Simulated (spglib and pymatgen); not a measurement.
## ZnSiAs₂ structure problem

```cif
data_As8Si4Zn4
_chemical_formula_sum 'Zn4 Si4 As8'
_space_group_name_H-M_alt 'I-42d'
_space_group_IT_number 122
_space_group_name_Hall 'I -4 2bw'
_cell_length_a 5.60696
_cell_length_b 5.60696
_cell_length_c 10.93868
_cell_angle_alpha 90.000
_cell_angle_beta 90.000
_cell_angle_gamma 90.000
loop_
_atom_site_label
_atom_site_type_symbol
_atom_site_symmetry_multiplicity
_atom_site_Wyckoff_symbol
_atom_site_fract_x
_atom_site_fract_y
_atom_site_fract_z
_atom_site_occupancy
Zn1 Zn 4 a 0.00000 0.00000 0.00000 1
Si1 Si 4 b 0.00000 0.00000 0.50000 1
As1 As 8 d 0.26279 0.25000 0.12500 1
```

### Question
List the strongest reflections for neutron radiation (λ = 1.5401 Å).

### Answer
Simulated powder pattern, neutron, λ = 1.5401 Å (kinematic, ideal powder, no thermal factors, coherent scattering alone; the 30 strongest lines at most, above 1 %, up to 2θ = 90°):

```json
[
 {"2θ (°)": "27.76", "d (Å)": "3.210", "I/Imax (%)": "100", "hkl": "(112)"},
 {"2θ (°)": "31.89", "d (Å)": "2.803", "I/Imax (%)": "1.5", "hkl": "(200)"},
 {"2θ (°)": "36.73", "d (Å)": "2.444", "I/Imax (%)": "1.6", "hkl": "(211)"},
 {"2θ (°)": "45.72", "d (Å)": "1.982", "I/Imax (%)": "39", "hkl": "(220)"},
 {"2θ (°)": "46.33", "d (Å)": "1.958", "I/Imax (%)": "77", "hkl": "(204)"},
 {"2θ (°)": "54.33", "d (Å)": "1.687", "I/Imax (%)": "59", "hkl": "(312)"},
 {"2θ (°)": "55.41", "d (Å)": "1.656", "I/Imax (%)": "29", "hkl": "(116)"},
 {"2θ (°)": "57.34", "d (Å)": "1.605", "I/Imax (%)": "1.0", "hkl": "(224)"},
 {"2θ (°)": "65.14", "d (Å)": "1.430", "I/Imax (%)": "1.4", "hkl": "(323)"},
 {"2θ (°)": "66.65", "d (Å)": "1.402", "I/Imax (%)": "21", "hkl": "(400)"},
 {"2θ (°)": "68.55", "d (Å)": "1.367", "I/Imax (%)": "10", "hkl": "(008)"},
 {"2θ (°)": "73.66", "d (Å)": "1.285", "I/Imax (%)": "19", "hkl": "(332)"},
 {"2θ (°)": "74.58", "d (Å)": "1.271", "I/Imax (%)": "38", "hkl": "(316)"},
 {"2θ (°)": "74.82", "d (Å)": "1.268", "I/Imax (%)": "1.2", "hkl": "(325)"},
 {"2θ (°)": "85.01", "d (Å)": "1.140", "I/Imax (%)": "63", "hkl": "(424)"},
 {"2θ (°)": "86.34", "d (Å)": "1.126", "I/Imax (%)": "32", "hkl": "(228)"},
 {"2θ (°)": "87.31", "d (Å)": "1.116", "I/Imax (%)": "1.5", "hkl": "(431)+(501)"}
]
```

Structure: Materials Project mp-3595, relaxed with DFT. (spglib and pymatgen; tolerance 0.01 Å.)
